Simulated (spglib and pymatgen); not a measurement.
An unreduced description of a crystal follows.

```xyz
12
Lattice="-2.4539 4.2502 0.0000 -4.9078 0.0000 6.8717 -2.4539 4.2502 6.8717" Properties=species:S:1:pos:R:3 pbc="T T T"
B     -7.0273     5.4694    11.2563
B     -2.1196     2.6359     4.3845
Er    -4.5735     4.0526     4.3846
Er    -4.5735     4.0526     7.8204
Ni    -2.1196     2.6359     0.9486
Ni    -3.3465     1.9275     5.8206
Ni    -7.0273     4.0526     9.8202
Ni    -7.0273     5.4694     7.8204
Ni    -5.8004     6.1778     9.8202
Ni    -8.2543     6.1778    12.6923
Ni    -8.2543     6.1778     9.8202
Ni    -7.0273     4.0526    12.6923
```

Problem. What is the symmetry of this crystal? Give space group, standard cell and sites.

Solution. Hexagonal, point group 6/mmm, Pearson symbol hP12; the primitive cell holds 12 atoms. Sites, in one of the equivalent choices of origin:

Space group P6/mmm (No. 191); a = b = 4.908 Å, c = 6.872 Å, α = β = 90.00°, γ = 120.00°

| atom | site | symmetry | x | y | z |
|---|---|---|---|---|---|
| Er | 1b | 6/mmm | 0.0000 | 0.0000 | 0.5000 |
| Er | 1a | 6/mmm | 0.0000 | 0.0000 | 0.0000 |
| Ni | 2c | -6m2 | 0.3333 | 0.6667 | 0.0000 |
| Ni | 6i | 2mm | 0.5000 | 0.5000 | 0.2910 |
| B | 2d | -6m2 | 0.3333 | 0.6667 | 0.5000 |

Coordinates from mp-12965 of the Materials Project (computed, not measured). By spglib and pymatgen, symprec 0.01 Å.
